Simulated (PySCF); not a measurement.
Gas-phase reaction: 3 Sb(CH3)3 → 3 SbH3 + 3 CH4 + 2 C3H3 (propargyl)

Computed with PySCF (xtb for GFN2) and rigid-rotor harmonic-oscillator thermochemistry at 1 bar. † marks an energy on the PBE0/def2-TZVP geometry and frequencies; other levels use their own. MP2 freezes the core. Open shells (unrestricted): C3H3 (propargyl) (multiplicity 2); the rest are closed-shell singlets. GFN2 has no spin-polarisation term. Sb: scalar-relativistic def2 core potential, no spin-orbit coupling. MP2 isn't extrapolated to the basis-set limit; its ΔH°(298 K) is 827.0 kJ in def2-SVP and 958.5 kJ in def2-TZVPP. The harmonic model lacks anharmonicity and excited electronic states, which grow with temperature; levels with a mode under 35 cm⁻¹ are left out. Soft modes under 120 cm⁻¹ make the harmonic entropy rough for Sb(CH3)3. Warning, spin contamination: C3H3 (propargyl) (MP2/def2-SVP†, MP2/def2-TZVPP†).

ΔH° and ΔS° at 298 K: BLYP/def2-TZVP† 608 kJ, 691 J/K; GFN2-xTB 735 kJ, 679 J/K; MP2/def2-SVP† 827 kJ, 691 J/K; MP2/def2-TZVPP† 959 kJ, 691 J/K; PBE/def2-SVP 737 kJ, 684 J/K; PBE/def2-TZVP† 755 kJ, 691 J/K.

### Question
With the heat capacities included, give log10 K (1 bar) at 500, 600, 1000, 1200, 2000 K from BLYP/def2-TZVP†, GFN2-xTB, MP2/def2-SVP†, MP2/def2-TZVPP†, PBE/def2-SVP, PBE/def2-TZVP†.

### Answer
| T (K) | BLYP/def2-TZVP† | GFN2-xTB | MP2/def2-SVP† | MP2/def2-TZVPP† | PBE/def2-SVP | PBE/def2-TZVP† |
|---|---|---|---|---|---|---|
| 500 | -27.5 | -41.3 | -50.4 | -64.1 | -41.3 | -42.9 |
| 600 | -17.0 | -28.6 | -36.1 | -47.5 | -28.6 | -29.8 |
| 1000 | 3.7 | -3.4 | -7.8 | -14.6 | -3.5 | -4.0 |
| 1200 | 8.7 | 2.8 | -0.8 | -6.5 | 2.6 | 2.3 |
| 2000 | 18.3 | 14.7 | 12.6 | 9.2 | 14.5 | 14.5 |
